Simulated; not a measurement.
## ZrCd in the Bh ordering: electron–phonon coupling and resistivity

Aim: how strongly do electrons couple to phonons in ZrCd in the Bh ordering, and what resistivity does that give?

Method: DFT PBE, scalar-relativistic, plane waves, PAW.

The structure was built from a prototype and need not be the compound's stable phase.

## (1) Set-up

The structure is hexagonal, space group P-6m2 (No. 187). The conventional cell has a = 3.165 Å, b = 3.165 Å, c = 5.169 Å, α = 90.00°, β = 90.00°, γ = 120.00°. Nearest to Cd lie 6 Cd at 3.17 Å and 6 Zr at 3.17 Å. Nearest to Zr lie 6 Zr at 3.17 Å and 6 Cd at 3.17 Å. Farther neighbours are not listed.

## (2) Relaxation

The structure is brought to rest under this functional.

input.yaml reads:

```yaml
crystal:
  lattice:
    - [3.16546, 0.0, 0.0]
    - [-1.58273, 2.74136, 0.0]
    - [0.0, 0.0, 5.16919]
  atoms:
    - { symbol: Cd, position: [0.33333333, 0.66666667, 0.25] }
    - { symbol: Zr, position: [0.66666667, 0.33333333, 0.75] }
kpoints:
  mp_grid: { grid: [12, 12, 6] }
hamiltonian:
  xc: pbe
scf:
  occupations: { method: gaussian, width: 0.1 }
output:
  forces: true
  stress: true
  eigenvalues: true
relax:
  adjacent_minimum: "off"
  f_tol: 0.005
  max_steps: 80
  cell: { stress_tol: 0.05 }
```

Launch:

```sh
> dft run input.yaml --threads 4 --pin off --max-ram 8192MiB --backend cpu --events-out ev --progress --plain --runs-dir out
```

Numbers of over 12 decimals in the logs are rounded to 6 here.

Output:

```text
Engine: dft, aarch64-unknown-linux-gnu
Pseudopotentials: kind: paw
Pseudopotential: Cd, paw, valence charge 20, recommended cutoff 420 eV (normal), Cd.paw
Pseudopotential: Zr, paw, valence charge 12, recommended cutoff 420 eV (normal), Zr.paw
Functional definition: PBE
  parameter kappa = 0.804
  parameter beta = 0.066725
  exchange = pbe_x(kappa = kappa, mu = beta*pi^2/3)
  correlation = pbe_c(beta = beta)
Crystal: 2 atoms, lattice volume = 44.857 Å³
Basis set: ecut = 420 eV, 869 PW (Γ), exchange–correlation on 48×48×72 points (8 copies of the dense FFT grid, shifted against one another)
Bands: 20, of which v1, the nominal top of the filled ones, is band 16 counted from 1 (15 counted from 0)
Symmetry: 12 space group operations
Space group: P-6m2 (ITA 187), of the structure as read, at distance tolerance 3.6e-5 Å
k-points: 76 of 864 (time reversal used)
Non-local potential: Cd, projectors of the file, l = 0: 3, l = 1: 2, l = 2: 2, l = 3: 1
Non-local potential: Zr, projectors of the file, l = 0: 3, l = 1: 2, l = 2: 2, l = 3: 2
PAW form: soft (Blöchl's): semilocal exchange-correlation on the pseudo side does not see the compensation charge
PAW one-centre angular grid: Cd, 590 points (default); XC on 64 Gauss nodes
PAW one-centre angular grid: Zr, 590 points (default); XC on 64 Gauss nodes
Initial density: superposition of atomic densities (neutral atoms: chi_scale 0, normalization atom), corrected by the library's trained network
Initial wavefunctions: pseudopotential atomic-orbital guess
Functional: x = pbe(κ = 0.804, μ = 0.219515), c = pbe(β = 0.066725)
SCF iter   1: F=—  HF=-12438.294831 eV  |F-HF|=—  |Δ(HF+E_count)|=         —  Δρ=3.44e-3  dr2=6.85e-3  ethr=1.77e-3  ⟨swp⟩=4.1  Hψ=5820  notcnv=0
preconditioner: auto → Kerker (q_TF=auto, 2.579 Å⁻¹)  [metal: Δε(μ)=0.027 eV  Ē_g=8.455 eV  σ=0.100 eV  W_gap=0.15  n_scr=10 (ndim 8)  ℏωp=22.2 eV  f_vac=0.000  D(μ)=1.48/eV (n_scr^D=10)]
SCF iter   2: F=—  HF=-12438.294497 eV  |F-HF|=—  |Δ(HF+E_count)|=   3.33e-4  Δρ=2.17e-3  dr2=2.53e-3  ethr=2.14e-5  ⟨swp⟩=1.2  Hψ=2145  notcnv=0
SCF iter   3: F=—  HF=-12438.294202 eV  |F-HF|=—  |Δ(HF+E_count)|=   2.96e-4  Δρ=4.55e-4  dr2=1.11e-4  ethr=7.89e-6  ⟨swp⟩=2.0  Hψ=1728  notcnv=0
SCF iter   4: F=—  HF=-12438.294196 eV  |F-HF|=—  |Δ(HF+E_count)|=   6.36e-6  Δρ=1.61e-4  dr2=1.40e-5  ethr=3.47e-7  ⟨swp⟩=2.2  Hψ=2126  notcnv=0
SCF iter   5: F=—  HF=-12438.294196 eV  |F-HF|=—  |Δ(HF+E_count)|=   7.55e-7  Δρ=3.95e-5  dr2=5.97e-7  ethr=4.37e-8  ⟨swp⟩=2.0  Hψ=2054  notcnv=0
SCF iter   6: F=-12438.294196 eV  HF=-12438.294196 eV  |F-HF|=3.47e-9  |Δ(HF+E_count)|=   9.36e-8  Δρ=7.53e-6  dr2=2.56e-8  ethr=3.13e-10  ⟨swp⟩=5.0  Hψ=6324  notcnv=0
SCF 1 converged in 6 iterations: F = -12438.294196 eV  dr2 = 2.56e-8
  greatest PAW one-centre occupation: 1.000 electrons in one spin orbital (limit 2), on the Cd atom at site 0 (counted from 0), in its partial waves of l = 0
relax step   1: F+E_penalty+E_count = -12438.29419645 eV  Δ(F+E_penalty+E_count) = +0.000e0 eV  max|allowed force component| = 3.238e-17 eV/Å  Δτ_max = 0.0000 Å  P = -1.122 GPa  Ω = 44.857 Å³  (6 SCF iters, dr2 threshold 1.00e-7 eV, accepted)
Crystal: 2 atoms, lattice volume = 43.659 Å³
Basis set: ecut = 420 eV, 857 PW (Γ), exchange–correlation on 48×48×72 points (8 copies of the dense FFT grid, shifted against one another)
Initial density: handed on by an earlier stage of this run
Initial wavefunctions: those handed on with the density
iter 1 solved again at ethr=1.94e-4 eV; its pass at ethr=3.10e-3 eV (dr2=6.20e-2 eV) is discarded
SCF iter   1: F=—  HF=-12438.360779 eV  |F-HF|=—  |Δ(HF+E_count)|=         —  Δρ=5.95e-3  dr2=6.28e-2  ethr=1.94e-4  ⟨swp⟩=1.0  Hψ=8065  notcnv=0
preconditioner: auto → Kerker (q_TF=auto, 2.591 Å⁻¹)  [metal: Δε(μ)=0.068 eV  Ē_g=8.557 eV  σ=0.100 eV  W_gap=0.34  n_scr=10 (ndim 8)  ℏωp=22.5 eV  f_vac=0.000  D(μ)=0.67/eV (n_scr^D=2)]
SCF iter   2: F=—  HF=-12438.352641 eV  |F-HF|=—  |Δ(HF+E_count)|=   8.14e-3  Δρ=3.80e-3  dr2=2.61e-2  ethr=1.94e-4  ⟨swp⟩=1.0  Hψ=1522  notcnv=0
SCF iter   3: F=—  HF=-12438.346847 eV  |F-HF|=—  |Δ(HF+E_count)|=   5.79e-3  Δρ=6.16e-4  dr2=2.05e-4  ethr=8.15e-5  ⟨swp⟩=2.0  Hψ=1716  notcnv=0
SCF iter   4: F=—  HF=-12438.346799 eV  |F-HF|=—  |Δ(HF+E_count)|=   4.78e-5  Δρ=2.52e-4  dr2=2.41e-5  ethr=6.39e-7  ⟨swp⟩=2.6  Hψ=3014  notcnv=0
SCF iter   5: F=—  HF=-12438.346822 eV  |F-HF|=—  |Δ(HF+E_count)|=   2.35e-5  Δρ=6.36e-5  dr2=2.84e-6  ethr=7.54e-8  ⟨swp⟩=2.1  Hψ=2317  notcnv=0
SCF iter   6: F=-12438.346822 eV  HF=-12438.346822 eV  |F-HF|=8.54e-8  |Δ(HF+E_count)|=   2.06e-7  Δρ=1.48e-5  dr2=1.67e-7  ethr=6.25e-10  ⟨swp⟩=3.0  Hψ=5619  notcnv=0
SCF 2 converged in 6 iterations: F = -12438.346822 eV  dr2 = 1.67e-7
relax step   2: F+E_penalty+E_count = -12438.34682206 eV  Δ(F+E_penalty+E_count) = -5.263e-2 eV  max|allowed force component| = 1.064e-16 eV/Å  Δτ_max = 0.0000 Å  P = +0.334 GPa  Ω = 43.659 Å³  energy of the carried Pulay correction = +2.683e-4 eV  (6 SCF iters, dr2 threshold 2.00e-7 eV, accepted)
Crystal: 2 atoms, lattice volume = 43.990 Å³
Basis set: ecut = 420 eV, 859 PW (Γ), exchange–correlation on 48×48×72 points (8 copies of the dense FFT grid, shifted against one another)
iter 1 solved again at ethr=6.35e-6 eV; its pass at ethr=3.10e-3 eV (dr2=2.03e-3 eV) is discarded
SCF iter   1: F=—  HF=-12438.347258 eV  |F-HF|=—  |Δ(HF+E_count)|=         —  Δρ=1.01e-3  dr2=2.12e-3  ethr=6.35e-6  ⟨swp⟩=1.3  Hψ=6632  notcnv=0
preconditioner: auto → none  [insulator: Δε(μ)=0.126 eV  Ē_g=8.705 eV  σ=0.100 eV  W_gap=0.56  n_scr=10 (ndim 8)  ℏωp=22.4 eV  f_vac=0.000  D(μ)=1.12/eV (n_scr^D=2)  ε∞_Penn≈7.6]
SCF iter   2: F=—  HF=-12438.347486 eV  |F-HF|=—  |Δ(HF+E_count)|=   2.28e-4  Δρ=1.34e-3  dr2=3.17e-3  ethr=6.35e-6  ⟨swp⟩=2.0  Hψ=2139  notcnv=0
SCF iter   3: F=—  HF=-12438.346837 eV  |F-HF|=—  |Δ(HF+E_count)|=   6.49e-4  Δρ=2.83e-4  dr2=9.99e-5  ethr=6.35e-6  ⟨swp⟩=2.0  Hψ=1737  notcnv=0
SCF iter   4: F=—  HF=-12438.346847 eV  |F-HF|=—  |Δ(HF+E_count)|=   1.02e-5  Δρ=2.33e-5  dr2=1.54e-7  ethr=6.25e-10  ⟨swp⟩=4.8  Hψ=7374  notcnv=0
SCF iter   5: F=-12438.346847 eV  HF=-12438.346847 eV  |F-HF|=1.64e-9  |Δ(HF+E_count)|=   2.23e-8  Δρ=3.29e-6  dr2=4.84e-9  ethr=4.83e-10  ⟨swp⟩=2.2  Hψ=5682  notcnv=0
SCF 3 converged in 5 iterations: F = -12438.346847 eV  dr2 = 4.84e-9
relax step   3: F+E_penalty+E_count = -12438.34684691 eV  Δ(F+E_penalty+E_count) = -2.485e-5 eV  max|allowed force component| = 7.401e-17 eV/Å  Δτ_max = 0.0000 Å  P = -0.246 GPa  Ω = 43.990 Å³  energy of the carried Pulay correction = +1.882e-4 eV  (5 SCF iters, dr2 threshold 2.00e-7 eV, accepted)
[...]
relax step   4: F+E_penalty+E_count = -12438.34698969 eV  Δ(F+E_penalty+E_count) = -1.428e-4 eV  max|allowed force component| = 4.626e-17 eV/Å  Δτ_max = 0.0000 Å  P = -0.001 GPa  Ω = 43.850 Å³  energy of the carried Pulay correction = +2.222e-4 eV  (5 SCF iters, dr2 threshold 1.83e-7 eV, accepted)
Initial wavefunctions: pseudopotential atomic-orbital guess (no wavefunctions were taken with the density)
iter 1 solved again at ethr=5.27e-9 eV; its pass at ethr=3.10e-3 eV (dr2=1.69e-6 eV) is discarded
SCF iter   1: F=—  HF=-12438.346742 eV  |F-HF|=—  |Δ(HF+E_count)|=         —  Δρ=9.95e-5  dr2=6.40e-7  ethr=5.27e-9  ⟨swp⟩=3.1  Hψ=10314  notcnv=0
preconditioner: auto → none  [insulator: Δε(μ)=0.130 eV  Ē_g=8.684 eV  σ=0.100 eV  W_gap=0.55  n_scr=10 (ndim 8)  ℏωp=22.4 eV  f_vac=0.000  D(μ)=1.07/eV (n_scr^D=2)  ε∞_Penn≈7.7]
SCF iter   2: F=—  HF=-12438.346763 eV  |F-HF|=—  |Δ(HF+E_count)|=   2.08e-5  Δρ=4.69e-5  dr2=1.53e-7  ethr=2.00e-9  ⟨swp⟩=2.6  Hψ=2807  notcnv=0
SCF iter   3: F=—  HF=-12438.346763 eV  |F-HF|=—  |Δ(HF+E_count)|=   4.88e-7  Δρ=1.59e-5  dr2=1.62e-7  ethr=4.79e-10  ⟨swp⟩=2.0  Hψ=2132  notcnv=0
SCF iter   4: F=—  HF=-12438.346763 eV  |F-HF|=—  |Δ(HF+E_count)|=   2.05e-8  Δρ=4.63e-6  dr2=1.60e-8  ethr=4.79e-10  ⟨swp⟩=2.0  Hψ=2133  notcnv=0
SCF iter   5: F=—  HF=-12438.346763 eV  |F-HF|=—  |Δ(HF+E_count)|=  4.24e-10  Δρ=2.12e-6  dr2=4.87e-10  ethr=5.01e-11  ⟨swp⟩=2.0  Hψ=1721  notcnv=0
SCF iter   6: F=-12438.346763 eV  HF=-12438.346763 eV  |F-HF|=2.36e-11  |Δ(HF+E_count)|=   1.37e-9  Δρ=2.91e-7  dr2=1.11e-11  ethr=1.00e-12  ⟨swp⟩=4.0  Hψ=7147  notcnv=0
SCF 5 converged in 6 iterations: F = -12438.346763 eV  dr2 = 1.11e-11
relax step   5: F+E_penalty+E_count = -12438.34676347 eV  Δ(F+E_penalty+E_count) = +2.262e-4 eV  max|allowed force component| = 3.701e-17 eV/Å  Δτ_max = 0.0000 Å  P = -0.005 GPa  Ω = 43.850 Å³  stress off target by 5.53e-3 GPa  SCF on the basis re-selected at this cell (its energy is not comparable with the rows above)  (6 SCF iters)
basis re-selected at this cell: Δ(F+E_penalty+E_count) = +2.262e-4 eV, ΔP = -0.003 GPa vs the last step (what re-selecting the basis moved, of the pressure what is left beyond the Pulay correction that the steps carried, after the strain that the cell walked since its last selection, with what the two solves' SCF thresholds leave and, on support functions, any second-order correction that the steps lacked; it is no m [...]
SCF converged after 6 iterations
Free energy (F): -12438.346763 eV
Harris-Foulkes:  -12438.346763 eV  (|F-HF|=2.36e-11)
Internal energy: -12438.341421 eV  (E = F + TS)
E sigma→0 (E₀):  -12438.344092 eV
Entropy (-TS):   -0.005342 eV (-2.671 meV/atom)
Fermi energy:    14.397204 eV
--- Per-component energies (eV) ---
  E_band       = -479.855560
  E_kinetic    = 837.765373
  E_local      = -3873.661354  (includes V_loc(G=0)·N_el)
  E_nonlocal   = 112.479354
  E_hartree    = 1737.256144
  E_xc         = -339.125310
  E_vxc        = -413.624385  (∫ρ·V_xc dr)
  E_paw        = -7035.356083  (= ΣΔE_a)
  E_vpaw       = -617.326834  (= ΣTr[D̂ρ^β])
  E_aug_tail   = 0.000038  (compensation charges beyond the density's cutoff)
  E_ewald      = -3877.699583
  E_smearing   = -0.005342  (= −TS)
  E_closure    = -0.000000  (closes the sum)
  Σ components = -12438.346763   (vs F -12438.346763, Δ=0.00e0)
--- Forces (eV/Å), atoms counted from 1 ---
  atom   1  Cd     0.00000000     0.00000000     0.00000000
  atom   2  Zr    -0.00000000    -0.00000000     0.00000000
  max |Σ_I F_I| component: 9.25e-18 eV/Å
--- Stress (GPa, compression-positive) ---
       -0.005530       0.000000       0.000000
        0.000000      -0.005530       0.000000
        0.000000       0.000000      -0.003186
  P = ⅓ Tr σ = -0.0047 GPa (-0.047 kbar)
--- Band table (eV; the first three rows and the last of 76) ---
  k-point 0: bands = [... 12 lower, 6.2876, 7.0329, 11.9553, 13.4356, 15.8408, 15.8408, 18.4799, 18.4799]
  k-point 1: bands = [... 12 lower, 6.2879, 7.2143, 11.4476, 13.4732, 15.8527, 15.8527, 18.4722, 18.4722]
  k-point 2: bands = [... 12 lower, 6.2885, 7.6953, 10.4540, 13.4983, 15.8771, 15.8771, 18.4558, 18.4558]
  k-point 75: bands = [... 12 lower, 6.1064, 13.2040, 13.5791, 14.2996, 14.7968, 16.1873, 16.7379, 19.0431]
--- Relaxed structure (4 steps of the walk, 4 accepted, 1 SCFs on fresh bases) ---
  F+E_penalty+E_count = -12438.34676347 eV   max|allowed force component| = 3.701e-17 eV/Å   (the final SCF, on the basis selected at the relaxed cell)
  cell:  # Å, volume = 43.8501 Å³
    - [3.067133, -1.0915910849382923e-17, 0]
    - [-1.533567, 2.656215, 0]
    - [0, 0, 5.382378]
  atoms:
    - { symbol: Cd, position: [0.333333, 0.666667, 0.25] }
    - { symbol: Zr, position: [0.666667, 0.333333, 0.75] }
```

Run time: 6.8 s. Hardware: 4 threads of Arm Neoverse V2, shared host; peak memory 0.42 GiB; 25 s of CPU time.

The steps of the relaxation:

```
step  energy less that of the first step (eV)  largest force component (eV/Å)  pressure (GPa)  volume (Å³)
   1                                   0.0000                          0.0000           -1.12        44.86
   2                                  -0.0526                          0.0000            0.33        43.66
   3                                  -0.0527                          0.0000           -0.25        43.99
   4                                  -0.0528                          0.0000            0.00        43.85
  5*                                  -0.0526                          0.0000            0.00        43.85
```

Relaxation steps marked * repeat the geometry before them on a plane-wave basis chosen anew for their cell, so energy and pressure can jump there.

The run keeps the 12 symmetry operations that it works with, so distortions that break them were not tested.

```
conventional cell, symmetrised  before  after  change
                         a (Å)   3.165  3.067  -3.1 %
                         b (Å)   3.165  3.067  -3.1 %
                         c (Å)   5.169  5.382  +4.1 %
              volume (Å³/atom)   22.43  21.93  -2.2 %
```

Final coordinates:

```cif
data_structure
_symmetry_space_group_name_H-M 'P 1'
_symmetry_Int_Tables_number 1
_cell_length_a 3.0671
_cell_length_b 3.0671
_cell_length_c 5.3824
_cell_angle_alpha 90.000
_cell_angle_beta 90.000
_cell_angle_gamma 120.000
_cell_volume 43.85
loop_
_atom_site_label
_atom_site_type_symbol
_atom_site_fract_x
_atom_site_fract_y
_atom_site_fract_z
_atom_site_occupancy
Cd1 Cd 0.33333 0.66667 0.25000 1
Zr2 Zr 0.66667 0.33333 0.75000 1
```

Numbers from this step:

| Item | Value |
| --- | --- |
| pressure | -0.004748 GPa |
| volume per atom | 21.93 Å³ |
| metallic on mesh | yes |
| gap on the k-mesh | 0 eV |

The largest force is now zero by symmetry and the largest stress component 0.0055 GPa.

## (3) Relaxing tightly for phonons

No force is left; the cell is relaxed once more with another smearing and tight thresholds.

input.yaml, the sections that differ from step 2:

```yaml
crystal:
  lattice:
    - [3.0671331499, 0.0, 0.0]
    - [-1.5335665749, 2.6562152246, 0.0]
    - [0.0, 0.0, 5.382378382]
  atoms:
    - { symbol: Cd, position: [0.3333333333, 0.6666666667, 0.25] }
    - { symbol: Zr, position: [0.6666666667, 0.3333333333, 0.75] }
scf:
  occupations: { method: methfessel_paxton, width: 0.2 }
relax:
  adjacent_minimum: "off"
  f_tol: 0.001
  max_steps: 60
  cell: { stress_tol: 0.01 }
# kpoints, hamiltonian, output: as in step 2
```

Output:

```text
[the first part of the log is left out]
  E_hartree    = 1737.140119
  E_xc         = -339.132346
  E_vxc        = -413.634235  (∫ρ·V_xc dr)
  E_paw        = -7035.357959  (= ΣΔE_a)
  E_vpaw       = -617.328863  (= ΣTr[D̂ρ^β])
  E_aug_tail   = 0.000038  (compensation charges beyond the density's cutoff)
  E_ewald      = -3878.020927
  E_smearing   = 0.003292  (= −TS)
  E_closure    = -0.000000  (closes the sum)
  Σ components = -12438.343226   (vs F -12438.343226, Δ=0.00e0)
[...]
--- Stress (GPa, compression-positive) ---
        0.000081      -0.000000       0.000000
       -0.000000       0.000081       0.000000
        0.000000       0.000000       0.000023
  P = ⅓ Tr σ = 0.0001 GPa (0.001 kbar)
--- Band table (eV; the first three rows and the last of 76) ---
[...]
--- Relaxed structure (4 steps of the walk, 4 accepted, 1 SCFs on fresh bases) ---
[...]
cell:  # Å, volume = 43.8316 Å³
    - [3.065936, -2.885620192187415e-11, 0.0]
    - [-1.532968, 2.655178, 0.0]
    - [0.0, 0.0, 5.384322]
  atoms:
    - { symbol: Cd, position: [0.333333, 0.666667, 0.250000] }
    - { symbol: Zr, position: [0.666667, 0.333333, 0.750000] }
```

It took 6.1 s on 4 threads; peak memory 0.43 GiB; 23 s of CPU time.

Little changed from the start: no atom moved by 0.005 Å and no cell edge by 0.1 %.

This step gave:

| Item | Value |
| --- | --- |
| pressure | 6.18e-5 GPa |
| volume per atom | 21.92 Å³ |

The largest force is now zero by symmetry and the largest stress component 8.1e-5 GPa, small enough for phonons.

(Part 1 of 5 ends here.)

[Logs are printed without paths, hosts, clocks, repeated set-up lines and the standing remarks that a program may print on its own settings, such as how far it seeks lower states.]

[Hosts, paths, dates, database ids (printed as entryN), source tags and the programs' standing remarks are cut or masked in the printed files.]
